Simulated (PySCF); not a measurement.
Gas-phase reaction: 3 trisilylamine + 2 SiH4 = 3 H3SiNH2 + 4 Si2H5

Computed with PySCF and rigid-rotor harmonic-oscillator thermochemistry at 1 bar. † marks an energy on the PBE0/def2-TZVP geometry and frequencies; other levels use their own. MP2 and CCSD(T) freeze the core. 6-31G* has spherical d functions here. Open shells (unrestricted): Si2H5 (multiplicity 2); the rest are closed-shell singlets. B3LYP is the form with VWN-RPA correlation. H3SiNH2, Si2H5: computed as isolated molecules; such fragments, hydroxides, amides, oligomers or adducts are transient or little studied in the gas. MP2 isn't extrapolated to the basis-set limit; its ΔH°(298 K) is 942.7 kJ in def2-SVP and 989.0 kJ in def2-TZVPP. CCSD(T) isn't extrapolated to the basis-set limit. The harmonic model lacks anharmonicity and excited electronic states, which grow with temperature; levels with a mode under 35 cm⁻¹ are left out. Internal rotation in trisilylamine, H3SiNH2, Si2H5 is treated as a harmonic vibration of one conformer, which makes the entropy rough.

```csv
level,"ΔE electronic, kJ","ΔH°(298 K), kJ","ΔS°(298 K), J/K","ΔG°(1000 K), kJ"
B3LYP/6-31G*,832,839,440,396
B3LYP/def2-TZVP†,858,867,452,412
CCSD(T)/def2-SVP†,897,906,452,451
HF/def2-TZVP†,831,840,452,384
MP2/def2-SVP†,934,943,452,487
MP2/def2-TZVPP†,980,989,452,534
PBE/def2-SVP,763,772,422,349
PBE0/def2-SVP†,792,801,452,346
r2SCAN/def2-TZVP†,850,859,452,403
LDA/def2-TZVP†,902,911,452,456
```
ΔH° is lowest at PBE/def2-SVP and highest at MP2/def2-TZVPP†. No reference value is set beside these.
